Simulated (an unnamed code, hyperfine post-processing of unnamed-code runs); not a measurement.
# Hyperfine shifts in LiMnF3 from spin-polarised DFT

Aim: the shifts that the unpaired electrons of Mn give to the NMR lines of 7Li and 19F in LiMnF3 at 330 K.

Program: the unnamed code. Level of theory: DFT, PBEsol+U, plane-wave PAW, default files (PAW set soft_2), collinear spin, scalar-relativistic. Results are calculated unless marked as measured.

## (1) Set-up

Symmetry: P6_3/mmc, No. 194, hexagonal system. The conventional cell has a = 5.907 Å, b = 5.907 Å, c = 5.898 Å, α = 90.00°, β = 90.00°, γ = 120.00°. Nearest to Mn lie 6 F at 2.16 Å. Nearest to F lie 1 Li at 1.84 Å and 2 Mn at 2.16 Å. Nearest to Li lie 3 F at 1.84 Å. Farther neighbours and most contacts between anions are not listed.

Coordinates:

```cif
data_structure
_symmetry_space_group_name_H-M 'P6_3/mmc'
_symmetry_Int_Tables_number 194
_cell_length_a 5.9072
_cell_length_b 5.9072
_cell_length_c 5.8980
_cell_angle_alpha 90.000
_cell_angle_beta 90.000
_cell_angle_gamma 120.000
_cell_volume 178.24
loop_
_atom_site_label
_atom_site_type_symbol
_atom_site_symmetry_multiplicity
_atom_site_Wyckoff_symbol
_atom_site_fract_x
_atom_site_fract_y
_atom_site_fract_z
_atom_site_occupancy
Mn1 Mn 2 a 0.00000 0.00000 0.00000 1
F1 F 6 h 0.15370 0.30739 0.75000 1
Li1 Li 2 d 0.33333 0.66667 0.75000 1
```

The cell is a computed entry of the Materials Project; it need not be the form that is stable at ambient conditions. The atoms were relaxed beforehand at this level of theory at fixed cell, with all moments parallel.

## (2) The ferromagnetic state

The hyperfine field is read from the state with all Mn moments parallel, which stands for the saturated paramagnet. A Hubbard U holds the open shell closer to the ion than the plain functional does, which changes how much spin reaches the ligands.

File input.yaml:

```yaml
crystal:
  lattice:
    - [5.9072024342, 0.0, 0.0]
    - [-2.9536012171, 5.1157873733, 0.0]
    - [0.0, 0.0, 5.897964]
  atoms:
    - { symbol: Mn, position: [0.0, 0.0, 0.0], spin: 5.0 }
    - { symbol: Mn, position: [0.0, 0.0, 0.5], spin: 5.0 }
    - { symbol: F, position: [0.1536964622, 0.3073929243, 0.75] }
    - { symbol: F, position: [0.6926070757, 0.8463035378, 0.75] }
    - { symbol: F, position: [0.8463035378, 0.1536964622, 0.25] }
    - { symbol: F, position: [0.1536964622, 0.8463035378, 0.75] }
    - { symbol: F, position: [0.3073929243, 0.1536964622, 0.25] }
    - { symbol: F, position: [0.8463035378, 0.6926070757, 0.25] }
    - { symbol: Li, position: [0.3333333333, 0.6666666667, 0.75] }
    - { symbol: Li, position: [0.6666666667, 0.3333333333, 0.25] }
magnetization:
  spin_polarized: true
kpoints:
  mp_grid: { grid: [4, 4, 4] }
scf:
  lower_state_search: "off"
  occupations: { method: fermi_dirac, width: 0.02 }
hamiltonian:
  xc: pbesol
  hubbard: [{ species: Mn, l: d, u_eff: 3.9 }]
output:
  efg:
    contact_densities: true
    quadrupole_moments_barn: { Mn: 0.33, Li: -0.0401 }
  forces: false
  write_density: true
  write_potential: true
  elf: true
  volumetric_format: npy
```

On the command line:

```bash
> dft run input.yaml --threads 4 --pin off --max-ram 8192MiB --backend cpu --events-out ev --progress --plain --runs-dir out
```

Numbers of over 12 decimals in the logs are rounded to 6 here.

Log:

```text
[a pick of lines, long numbers rounded; other set-up, energy and force rows are left out]
Functional definition: PBEsol
Crystal: 10 atoms, lattice volume = 178.236 Å³
Basis set: ecut = 420 eV, 3439 PW (Γ)
Symmetry: 24 space group operations
Magnetic group: BNS 194.263 (UNI 1493), of the structure as read, at distance tolerance 5.6e-5 Å
k-points: 12 of 64
Functional: x = pbesol(κ = 0.804, μ = 0.123457), c = pbesol(β = 0.046)
SCF iter   1: F=—  HF=-12997.777602 eV  |F-HF|=—  |Δ(HF+E_count)|=         —  Δρ=4.47e-1 (↑1.46e-1 ↓4.47e-1)  dr2=6.50e2  dr2_m=4.32e1  M=4.466 μB ∫|m|=4.466 μB  β_m=0.30  ethr=3.10e-3  ⟨swp⟩=6.0  Hψ=5124  notcnv=0  defer=2
preconditioner: auto → none  [metal: Δε(μ)=0.013 eV  Ē_g=13.609 eV  σ=0.020 eV  W_gap=0.15  n_scr=28 (ndim 8)  ℏωp=21.2 eV  f_vac=0.265  D(μ)=29.06/eV (n_scr^D=466)  sad-step TF]
SCF iter   2: F=—  HF=-12958.337030 eV  |F-HF|=—  |Δ(HF+E_count)|=    3.94e1  Δρ=7.54e-2 (↑7.40e-2 ↓7.54e-2)  dr2=2.14e1  dr2_m=2.21e-1  M=10.000 μB ∫|m|=10.002 μB  β_m=0.30  ethr=3.10e-3  ⟨swp⟩=4.5  Hψ=3914  notcnv=0  defer=100
preconditioner: auto → Resta (q_TF=auto, 2.377 Å⁻¹)  ε∞=3.5  [insulator: Δε(μ)=3.017 eV  Ē_g=12.030 eV  σ=0.020 eV  W_gap=1.00  n_scr=28 (ndim 8)  ℏωp=18.9 eV  f_vac=0.237  D(μ)=0.00/eV (n_scr^D=0)  ε∞_Penn≈3.5]
SCF iter   3: F=—  HF=-12952.984959 eV  |F-HF|=—  |Δ(HF+E_count)|=    5.35e0  Δρ=4.22e-2 (↑3.32e-2 ↓4.22e-2)  dr2=5.82e0  dr2_m=1.34e-1  M=10.000 μB ∫|m|=10.002 μB  β_m=0.30  ethr=3.10e-3  ⟨swp⟩=3.5  Hψ=2895  notcnv=0  defer=117
SCF iter   4: F=—  HF=-12951.903628 eV  |F-HF|=—  |Δ(HF+E_count)|=    1.08e0  Δρ=2.21e-2 (↑1.33e-2 ↓2.21e-2)  dr2=1.33e0  dr2_m=1.42e-1  M=10.000 μB ∫|m|=10.001 μB  β_m=0.43  ethr=3.10e-3  ⟨swp⟩=2.8  Hψ=2723  notcnv=0  defer=129
SCF iter   5: F=—  HF=-12952.283243 eV  |F-HF|=—  |Δ(HF+E_count)|=   3.80e-1  Δρ=8.64e-3 (↑6.79e-3 ↓8.64e-3)  dr2=3.14e-1  dr2_m=5.00e-2  M=10.000 μB ∫|m|=10.002 μB  β_m=0.70  ethr=1.70e-3  ⟨swp⟩=2.4  Hψ=2586  notcnv=0  defer=127
SCF iter   6: F=—  HF=-12952.510079 eV  |F-HF|=—  |Δ(HF+E_count)|=   2.27e-1  Δρ=3.13e-3 (↑3.13e-3 ↓2.02e-3)  dr2=3.51e-2  dr2_m=1.40e-3  M=10.000 μB ∫|m|=10.003 μB  β_m=0.73  ethr=4.03e-4  ⟨swp⟩=2.8  Hψ=2519  notcnv=0  defer=127
SCF iter   7: F=—  HF=-12952.528749 eV  |F-HF|=—  |Δ(HF+E_count)|=   1.87e-2  Δρ=8.78e-4 (↑8.78e-4 ↓8.60e-4)  dr2=8.81e-3  dr2_m=3.35e-5  M=10.000 μB ∫|m|=10.003 μB  β_m=0.76  ethr=4.49e-5  ⟨swp⟩=3.6  Hψ=2473  notcnv=0  defer=127
SCF iter   8: F=—  HF=-12952.541378 eV  |F-HF|=—  |Δ(HF+E_count)|=   1.26e-2  Δρ=3.53e-4 (↑3.19e-4 ↓3.53e-4)  dr2=1.53e-3  dr2_m=2.98e-6  M=10.000 μB ∫|m|=10.002 μB  β_m=0.88  ethr=1.13e-5  ⟨swp⟩=3.3  Hψ=2171  notcnv=0  defer=124
SCF iter   9: F=—  HF=-12952.546612 eV  |F-HF|=—  |Δ(HF+E_count)|=   5.23e-3  Δρ=1.30e-4 (↑1.30e-4 ↓5.39e-5)  dr2=4.41e-5  dr2_m=4.18e-6  M=10.000 μB ∫|m|=10.002 μB  β_m=0.94  ethr=1.96e-6  ⟨swp⟩=3.2  Hψ=2172  notcnv=0  defer=124
SCF iter  10: F=—  HF=-12952.546726 eV  |F-HF|=—  |Δ(HF+E_count)|=   1.14e-4  Δρ=2.50e-5 (↑2.50e-5 ↓1.59e-5)  dr2=3.36e-6  dr2_m=1.03e-7  M=10.000 μB ∫|m|=10.002 μB  β_m=0.97  ethr=5.65e-8  ⟨swp⟩=2.0  Hψ=2230  notcnv=0  defer=124
SCF iter  11: F=—  HF=-12952.546735 eV  |F-HF|=—  |Δ(HF+E_count)|=   8.46e-6  Δρ=9.31e-6 (↑9.31e-6 ↓3.52e-6)  dr2=1.69e-7  dr2_m=2.37e-8  M=10.000 μB ∫|m|=10.002 μB  β_m=0.99  ethr=4.31e-9  ⟨swp⟩=2.1  Hψ=1957  notcnv=0  defer=124
SCF iter  12: F=-12952.546735 eV  HF=-12952.546735 eV  |F-HF|=1.48e-8  |Δ(HF+E_count)|=   1.85e-7  Δρ=8.98e-7 (↑8.98e-7 ↓6.04e-7)  dr2=3.59e-9  dr2_m=8.15e-11  M=10.000 μB ∫|m|=10.002 μB  ethr=1.28e-10  ⟨swp⟩=11.2  Hψ=5160  notcnv=0
SCF 1 converged in 12 iterations: F = -12952.546735 eV  dr2 = 3.59e-9
SCF converged after 12 iterations
Magnetization: 10.0000 μB (44.0000 up, 34.0000 down)
Absolute magnetization: 10.0023 μB (∫|ρ↑−ρ↓|, with the PAW one-centre terms)
Per-site moments (μB) at R_I (Å): [(4.268843, 0.889228), (4.268843, 0.889228), (0.039236, 0.758162), (0.039236, 0.758162), (0.039236, 0.758162), (0.039236, 0.758162), (0.039236, 0.758162), (0.039236, 0.758162), (0.00196243, 0.758162), (0.00196243, 0.758162)]
Free energy (F): -12952.546735 eV
Fermi energy:    2.270544 eV
--- PAW observables at the nuclei: V_zz in 10²¹ V/m², potentials from the cell's mean, atoms counted from 1 ---
  atom   1  Mn V_zz =    -3.312546   η = 0.0000   by run symmetry: allowed   C_q = -26.4320 MHz
            electrostatic potential = -3020.922781 V   contact ρ = 87570.217701 e/Å³   contact ρ_s (e/Å³): all electrons -4.929123, valence +5.165894
  atom   2  Mn V_zz =    -3.312546   η = 0.0000   by run symmetry: allowed   C_q = -26.4320 MHz
            electrostatic potential = -3020.922781 V   contact ρ = 87570.217701 e/Å³   contact ρ_s (e/Å³): all electrons -4.929123, valence +5.165894
  atom   3  F  V_zz =    -5.450095   η = 0.0764   by run symmetry: allowed
            electrostatic potential = -732.255508 V   contact ρ = 3108.883638 e/Å³   contact ρ_s (e/Å³): all electrons +0.645809, valence +0.760322
  atom   4  F  V_zz =    -5.450095   η = 0.0764   by run symmetry: allowed
            electrostatic potential = -732.255508 V   contact ρ = 3108.883638 e/Å³   contact ρ_s (e/Å³): all electrons +0.645809, valence +0.760322
  atom   5  F  V_zz =    -5.450095   η = 0.0764   by run symmetry: allowed
            electrostatic potential = -732.255508 V   contact ρ = 3108.883638 e/Å³   contact ρ_s (e/Å³): all electrons +0.645809, valence +0.760322
  atom   6  F  V_zz =    -5.450095   η = 0.0764   by run symmetry: allowed
            electrostatic potential = -732.255508 V   contact ρ = 3108.883638 e/Å³   contact ρ_s (e/Å³): all electrons +0.645809, valence +0.760322
  atom   7  F  V_zz =    -5.450095   η = 0.0764   by run symmetry: allowed
            electrostatic potential = -732.255508 V   contact ρ = 3108.883638 e/Å³   contact ρ_s (e/Å³): all electrons +0.645809, valence +0.760322
  atom   8  F  V_zz =    -5.450095   η = 0.0764   by run symmetry: allowed
            electrostatic potential = -732.255508 V   contact ρ = 3108.883638 e/Å³   contact ρ_s (e/Å³): all electrons +0.645809, valence +0.760322
  atom   9  Li V_zz =    +0.367596   η = 0.0000   by run symmetry: allowed   C_q = -0.3564 MHz
            electrostatic potential = -163.839848 V   contact ρ = 92.986423 e/Å³   contact ρ_s (e/Å³): all electrons +0.018439, valence +0.018315
  atom  10  Li V_zz =    +0.367596   η = 0.0000   by run symmetry: allowed   C_q = -0.3564 MHz
            electrostatic potential = -163.839848 V   contact ρ = 92.986423 e/Å³   contact ρ_s (e/Å³): all electrons +0.018439, valence +0.018315
--- Band table (eV; the first three rows and the last of 24) ---
  k-point 0 ↑: bands = ["-78.8392", "-78.8339", "-47.7413", "-47.7413", "-47.7332", "-47.7332", "-47.7321", "-47.6612", "-41.9942", "-41.9941", "-21.1923", "-20.9912", "-20.8962", "-20.8962", "-20.8222", "-20.8222", "-5.2532", "-4.4029", "-4.4029", "-4.1595", "-4.1040", "-4.1040", "-3.9540", "-3.1154", "-3.1154", "-3.0477", "-3.0477", "-2.8977", "-2.8977", "-2.4794", "-1.9823", "-1.9823", "-1.9544", "-1.9544", "-1.6329", "-1.6316", "-1.4799", "-1.2724", "-0.9505", "-0.9505", "0.0605", "0.0605", "0.3309", "0.3309", "4.1522", "8.4546", "9.0014", "9.3968", "9.3968", "9.7470", "9.7519", "10.3989", "10.3989", "10.8421"]
  k-point 1 ↑: bands = ["-78.8382", "-78.8343", "-47.7401", "-47.7401", "-47.7344", "-47.7344", "-47.7220", "-47.6719", "-41.9942", "-41.9941", "-21.1634", "-21.0213", "-20.8859", "-20.8859", "-20.8336", "-20.8336", "-5.0894", "-4.2948", "-4.2948", "-4.1946", "-4.0792", "-4.0792", "-3.9633", "-3.4448", "-3.4448", "-3.3088", "-3.3088", "-2.8551", "-2.5164", "-2.5164", "-2.0649", "-2.0649", "-1.6387", "-1.6387", "-1.6110", "-1.5026", "-1.4656", "-1.2613", "-1.0335", "-1.0335", "0.0645", "0.0645", "0.2545", "0.2545", "4.5937", "7.1754", "9.1100", "9.3059", "9.6331", "9.6331", "10.4325", "10.4472", "10.4472", "11.5012"]
  k-point 2 ↑: bands = ["-78.8360", "-78.8360", "-47.7373", "-47.7373", "-47.7373", "-47.7373", "-47.6972", "-47.6972", "-41.9941", "-41.9941", "-21.0929", "-21.0929", "-20.8603", "-20.8603", "-20.8603", "-20.8603", "-4.6664", "-4.6664", "-4.0836", "-4.0836", "-4.0836", "-4.0836", "-3.6128", "-3.6128", "-3.6128", "-3.6128", "-3.4837", "-3.4837", "-2.1810", "-2.1810", "-2.1810", "-2.1810", "-1.5571", "-1.5571", "-1.3032", "-1.3032", "-1.2741", "-1.2741", "-1.2741", "-1.2741", "0.1216", "0.1216", "0.1216", "0.1216", "5.7214", "5.7214", "8.9319", "8.9319", "10.2072", "10.2072", "10.2072", "10.2072", "11.3868", "11.3868"]
  k-point 11 ↓: bands = ["-73.7678", "-73.7678", "-42.7595", "-42.7595", "-42.7595", "-42.7595", "-42.7130", "-42.7130", "-41.9891", "-41.9891", "-20.9846", "-20.9846", "-20.7236", "-20.7236", "-20.7229", "-20.7229", "-4.0026", "-4.0026", "-2.9982", "-2.9982", "-2.9246", "-2.9246", "-2.8291", "-2.8291", "-2.8127", "-2.8127", "-2.7280", "-2.7280", "-2.1577", "-2.1577", "-1.9344", "-1.9344", "-1.6828", "-1.6828", "6.2149", "6.2149", "6.3383", "6.3383", "6.3748", "6.3748", "6.7158", "6.7158", "6.9539", "6.9539", "7.4701", "7.4701", "8.4074", "8.4074", "8.8406", "8.8406", "11.5946", "11.5946", "12.4614", "12.4614"]
Occupation matrices written to <dir>
```

Run time: 7.2 s. Hardware: 4 threads of Arm Neoverse V1, shared host; peak memory 0.69 GiB.

The cell holds 10.00 μB on 2 Mn, so S = 2.50. The contact field is B = (2μ₀/3) μB ρ_s, 7.769 T for 1 e/Å³, and A_iso = γB/(2πS) sums over all ions. The valence part leaves out the polarisation of the shells that the files keep in the core (H has none; for Li and Na most or all inner electrons count as valence):

```csv
site,atom,atoms in cell,links to Mn,field (T),valence part (T),A_iso (MHz)
Li,9,2,6 Mn through links of 137° (6),0.143,0.142,0.948
F,3,6,bonded to 2 Mn at 2.16 Å,5.02,5.91,80.4
```

Spin density in the ab plane at fractional z = 0.250, with atoms of F and Li within 0.2 Å of it.

Values in units of 1e-2 e/Å³, 16 rows by 16 columns, each cell a mean:
```
2.5 1.2 0.3 0.0 0.0 0.0 0.0 0.0 0.0 0.0 0.0 0.0 0.0 0.4 1.5 2.6
0.8 0.4 0.1 0.0 0.0 0.0 0.0 0.0 0.0 0.0 0.0 0.0 0.2 0.4 0.8 1.0
0.0 0.0 0.0 0.0 0.0 0.0 0.0 0.0 0.0 0.0 0.0 0.0 0.0 0.1 0.4 0.2
0.0 0.0 0.0 0.0 0.0 0.0 0.0 0.0 0.0 0.0 0.0 0.0 0.4 3.8 6.5 1.8
0.0 0.0 0.0 0.0 0.0 0.0 0.0 0.0 0.0 0.0 0.0 0.2 2.5 9.1 8.3 1.5
0.0 0.0 0.0 0.0 0.0 0.0 0.0 0.0 0.0 0.0 0.0 0.5 2.7 4.9 2.4 0.3
0.0 0.0 0.0 0.0 0.0 0.0 0.0 0.0 0.0 0.0 0.1 0.4 1.1 1.1 0.4 0.1
0.0 0.0 0.0 0.0 0.0 0.0 0.0 0.0 0.0 0.0 0.1 0.3 0.4 0.3 0.1 0.0
0.0 0.0 0.0 0.0 0.0 0.0 0.0 0.0 0.0 0.1 0.1 0.1 0.1 0.1 0.1 0.0
0.0 0.0 0.0 0.0 0.0 0.0 0.0 0.1 0.1 0.1 0.1 0.1 0.1 0.1 0.1 0.1
0.0 0.0 0.0 0.0 0.0 0.1 0.2 0.2 0.2 0.1 0.1 0.1 0.1 0.2 0.2 0.2
0.0 0.0 0.1 0.0 0.3 1.2 1.1 0.5 0.2 0.1 0.1 0.1 0.3 0.8 1.4 0.8
0.0 0.3 0.2 0.3 3.9 5.9 2.7 0.6 0.2 0.1 0.1 0.3 1.1 4.0 6.3 1.9
0.5 0.9 0.2 1.8 9.9 7.6 1.9 0.3 0.1 0.1 0.1 0.4 2.7 9.0 8.5 0.8
2.1 1.7 0.3 1.7 5.2 2.4 0.4 0.1 0.0 0.0 0.1 0.5 2.7 5.1 1.5 0.6
3.3 1.9 0.3 0.1 0.4 0.2 0.0 0.0 0.0 0.0 0.0 0.2 0.4 0.2 0.6 2.3
```
Columns run along a (5.9 Å), rows up along b (5.9 Å). Atoms in or near the plane, at fractional coordinates: F at (0.85, 0.15), F at (0.31, 0.15), F at (0.85, 0.69), Li at (0.67, 0.33).

## (3) Reversing single moments

Above the ordering point the moments are not free: their couplings set the Weiss constant, which scales every shift. Reversing one ion measures these couplings, and shows at once how much of each shift that ion sends.

input.yaml: that of step 2 with these lines changed.

```diff
@@ -6,4 +6,4 @@
   atoms:
-    - { symbol: Mn, position: [0.0, 0.0, 0.0], spin: 5.0 }
-    - { symbol: Mn, position: [0.0, 0.0, 0.5], spin: 5.0 }
+    - { symbol: Mn, position: [0.0, 0.0, 0.0], spin: -4.3 }
+    - { symbol: Mn, position: [0.0, 0.0, 0.5], spin: 4.3 }
     - { symbol: F, position: [0.1536964622, 0.3073929243, 0.75] }
@@ -31,5 +31 @@
   forces: false
-  write_density: true
-  write_potential: true
-  elf: true
-  volumetric_format: npy
```

Log:

```text
[a pick of lines, long numbers rounded; other set-up, energy and force rows are left out]
[...]
atom   1  Mn V_zz =    -3.247645   η = 0.0000   by run symmetry: allowed   C_q = -25.9141 MHz
[...]
atom   2  Mn V_zz =    -3.247623   η = 0.0000   by run symmetry: allowed   C_q = -25.9140 MHz
[...]
atom   3  F  V_zz =    -5.441339   η = 0.0563   by run symmetry: allowed
[...]
atom   4  F  V_zz =    -5.441339   η = 0.0563   by run symmetry: allowed
[...]
atom   5  F  V_zz =    -5.441339   η = 0.0563   by run symmetry: allowed
[...]
atom   6  F  V_zz =    -5.441339   η = 0.0563   by run symmetry: allowed
[...]
atom   7  F  V_zz =    -5.441339   η = 0.0563   by run symmetry: allowed
[...]
atom   8  F  V_zz =    -5.441339   η = 0.0563   by run symmetry: allowed
[...]
atom   9  Li V_zz =    +0.367899   η = 0.0000   by run symmetry: allowed   C_q = -0.3567 MHz
[...]
atom  10  Li V_zz =    +0.367899   η = 0.0000   by run symmetry: allowed   C_q = -0.3567 MHz
[...]
Occupation matrices written to <dir>
```

Elapsed: 6.9 s, on 4 threads; peak memory 0.72 GiB; 25 s of CPU time.

The parallel state has -12952.5467 eV at zero smearing. Each flip reverses one ion with all its periodic images. It gives an energy and, by half the change of the contact field, the share of that set of ions in each shift at 330 K (ppm; atoms of one site can get unlike shares):

```csv
atom reversed,energy (eV),change (meV),Li,F
Mn1,-12952.5667,-20.0,340,11900
```

In mean-field theory Θ = ΔE (S + 1) / (6 S k_B): Θ = -54 K. Couplings between an ion and its own images are missing, but in this cell they lie beyond the nearest magnetic neighbours. Θ = 0 is used for the shifts.

## (4) The ladder of functionals

Spin transfer to the ligands hangs on how far the functional delocalises the open shell, so other levels show how much the fields depend on it.

Contact fields (T) with all moments parallel; times on 4 threads of Arm Neoverse V1, shared host. HSE06 ran on a 3×3×3 mesh, against 4×4×4 for the first row. r2SCANh ran on a 3×3×3 mesh, against 4×4×4 for the first row. Each level takes the cutoff that its files ask for.

```csv
level,moment (μB),time,Li,F
PBEsol +U Mn 3.9 eV,10.00,7.2 s,0.143,5.02
r2SCAN,10.00,15 s,0.171,6.60
PBEsol,10.00,6.2 s,0.197,5.85
HSE06,10.00,33 s,0.137,5.55
r2SCANh,10.00,45 s,0.149,6.36
```

## (5) Shifts at temperature

The shift is δ = B · g μB (S + 1) / (3 k_B (T − Θ)) with g = 2; at 330 K and Θ = 0 K one tesla gives 4749 ppm. The anisotropy is a sum over point dipoles on the Mn ions, scaled alike; on atoms bound to Mn, spin in their own p shell adds an anisotropy that this leaves out.

```csv
site,nucleus,δ_iso (ppm),with the calculated Θ,reduced anisotropy (ppm),asymmetry
Li,7Li,680,585,-905,0.00
F,19F,23800,20500,-4440,0.18
```

The reduced anisotropy is δ_zz − δ_iso, with zz the principal value farthest from δ_iso. The Weiss constant adds its own doubt: exchange couplings from semilocal functionals with a U can miss even their sign, and a Θ lower by 100 K would lower every shift by 23 %.

## (6) What came out

* spin of Mn: 2.50
* Weiss constant, mean field (rough, not used): -54 K
* 7Li contact shift at 330 K, Θ = 0 K: 680 ppm
* 19F contact shift at 330 K, Θ = 0 K: 23800 ppm

**Reading.** At 330 K the Mn moments shift 7Li on Li by 680 ppm and 19F on F by 23800 ppm, scaled with a pure Curie law. No measured Weiss constant is at hand, and the one from single flips is too rough to scale with, so the shifts are given for a pure Curie law; each 30 K of Θ would move them by about 9 %. The calculated Θ of -54 K would multiply them by 0.86. Over the levels shown that keep the moment, the field at Li runs from 0.137 T (HSE06) to 0.197 T (PBEsol). 2 further runs of this session (trial settings, or flips that did not finish) are not shown. All this holds only well above the ordering temperature and the strongest exchange, neither of which is computed. The orbital (chemical) shift and the pseudocontact shift from g anisotropy are not included. For anions bound to the magnetic ion the point-dipole anisotropy lacks the spin in their own p orbitals, and their lines are broad and relax fast. The dipole sum is for a spherical crystallite; bulk susceptibility, which broadens real lines, and quadrupolar couplings are left out.

[Logs are printed without paths, hosts, clocks, repeated set-up lines and the standing remarks that a program may print on its own settings, such as how far it seeks lower states.]

[Hosts, paths, dates, database ids (printed as entryN), source tags and the programs' standing remarks are cut or masked in the printed files.]
